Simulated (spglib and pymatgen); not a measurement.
Space group Fm-3m (No. 225); a = b = c = 12.1350 Å, α = β = γ = 90.00°

| atom | site | symmetry | x | y | z |
|---|---|---|---|---|---|
| Lu | 8c | -43m | 0.2500 | 0.2500 | 0.2500 |
| Lu | 4a | m-3m | 0.0000 | 0.0000 | 0.0000 |
| P | 24e | 4m.m | 0.0000 | 0.0000 | 0.2635 |
| Pd | 32f | .3m | 0.3832 | 0.3832 | 0.3832 |
| Pd | 48h | m.m2 | 0.0000 | 0.1722 | 0.1722 |

Task: Compute the powder pattern for Fe Kα radiation (λ = 1.93735 Å).

Result: Simulated powder pattern, Fe Kα, λ = 1.93735 Å (kinematic, ideal powder, no thermal factors, no anomalous dispersion; the 30 strongest lines at most, above 1 %, up to 2θ = 90°):

```
2θ (°)  I/Imax (%)          hkl
------  ----------  -----------
15.89          2.1        (111)
26.10          1.6        (220)
30.70          4.4        (311)
41.83           24        (420)
46.04           40        (422)
49.01          100  (333)+(511)
53.69           35        (440)
56.36           19        (531)
57.23          8.7  (600)+(442)
60.64          4.9        (620)
63.13          2.7        (533)
63.94           12        (622)
69.51          1.1  (711)+(551)
70.29          1.1        (640)
73.36          1.6        (642)
79.37          6.1        (800)
81.60          1.3        (733)
82.33          7.5  (644)+(820)
85.27           31  (660)+(822)
87.47           16  (751)+(555)
88.20          1.8        (662)
```

The structure is the DFT-relaxed one (GGA, GGA+U or r2SCAN) of Materials Project entry mp-1210990. Worked out with spglib and pymatgen to 0.01 Å.
